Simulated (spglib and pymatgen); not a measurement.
Space group Cmcm (No. 63); a = 4.0571 Å, b = 10.3597 Å, c = 5.7318 Å, α = 90.00°, β = 90.00°, γ = 90.00°

```json
[
 {"atom": "Er", "site": "4c", "symmetry": "m2m", "x": "0.0000", "y": "0.6898", "z": "0.2500"},
 {"atom": "Al", "site": "4a", "symmetry": "2/m..", "x": "0.0000", "y": "0.0000", "z": "0.0000"},
 {"atom": "Ge", "site": "4c", "symmetry": "m2m", "x": "0.0000", "y": "0.3931", "z": "0.2500"}
]
```

Problem. Generate every atomic position in the conventional cell.

Solution. 12 atoms, in fractional coordinates:

| atom | x | y | z |
|---|---|---|---|
| Er | 0.0000 | 0.3102 | 0.7500 |
| Er | 0.0000 | 0.6898 | 0.2500 |
| Er | 0.5000 | 0.1898 | 0.2500 |
| Er | 0.5000 | 0.8102 | 0.7500 |
| Al | 0.0000 | 0.0000 | 0.0000 |
| Al | 0.0000 | 0.0000 | 0.5000 |
| Al | 0.5000 | 0.5000 | 0.0000 |
| Al | 0.5000 | 0.5000 | 0.5000 |
| Ge | 0.0000 | 0.3931 | 0.2500 |
| Ge | 0.0000 | 0.6069 | 0.7500 |
| Ge | 0.5000 | 0.1069 | 0.7500 |
| Ge | 0.5000 | 0.8931 | 0.2500 |

Structure: Materials Project mp-1024985, relaxed with DFT. By spglib and pymatgen, symprec 0.01 Å.
